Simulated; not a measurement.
# InP, zinc blende: band edges under a change of volume

How fast do the gaps move when the cell is scaled evenly?

Calculated with an electronic-structure code, PBEsol, PAW files of the set soft_1, cutoff 600 eV, Fermi–Dirac smearing 0.02 eV, k-mesh 8×8×8, no spin polarisation, no spin-orbit coupling.

Reference cell, relaxed at zero pressure with PBEsol (F-43m): a = 4.1568 Å, b = 4.1568 Å, c = 4.1568 Å, α = 60.00°, β = 60.00°, γ = 60.00°.

```csv
atom,x,y,z
In,0.0000,0.0000,0.0000
P,0.7500,0.7500,0.7500
```

Levels are read on the k-mesh and along lines from Γ to X = (0.5, 0, 0.5), L = (0.5, 0.5, 0.5), K = (0.375, 0.375, 0.75) and W = (0.5, 0.25, 0.75) in the reciprocal basis of this cell (the letters only name these points), and count from the highest filled level.

```
ln(V/V0)  gap (eV)  direct gap at Γ (eV)
 −0.0619     0.894                 0.894
 −0.0202     0.673                 0.673
  0.0000     0.565                 0.565
  0.0198     0.459                 0.459
  0.0392     0.355                 0.355
  0.0583     0.253                 0.253
```

**Question.** Fit the direct gap at Γ and give it at ln(V/V0) = −0.0408, a row left out above.

A straight line through the 6 rows: the means are 0.005867 for ln(V/V0) and 0.5332 for the level, Σ(Δx)² = 0.009361 and ΣΔxΔy = −0.04995, so the slope is −0.04995/0.009361 = −5.3358 and the intercept 0.5332 − (−5.3358)(0.005867) = 0.5645.

The slope is the volume deformation potential of this gap, −5.34 eV, as a mean over the range. The line gives 0.782 eV. The run itself gives 0.783 eV, so the estimate misses by 0.001 eV, a rounding's worth.

The gap is direct at Γ in every row. Semilocal functionals give gaps that are too small, and the error differs from valley to valley, so the order of close valleys can be wrong too. Spin-orbit coupling, left out here, splits the valence top by 0.1 eV or more with such elements and lowers the gap.

Wall times in the study that this comes from, which may hold more runs than are used here (PBEsol, InP, 2 atoms, k-mesh 8×8×8, cutoff 600 eV), all on 8 threads of Arm Neoverse V1, shared host:

| run | runs | wall time |
| --- | --- | --- |
| cell relaxation | 1 | 3.5 s |
| relaxation of atoms and bands | 7 | 2.3 to 2.7 s each |

[Logs are printed without paths, hosts, clocks, repeated set-up lines and the standing remarks that a program may print on its own settings, such as how far it seeks lower states.]
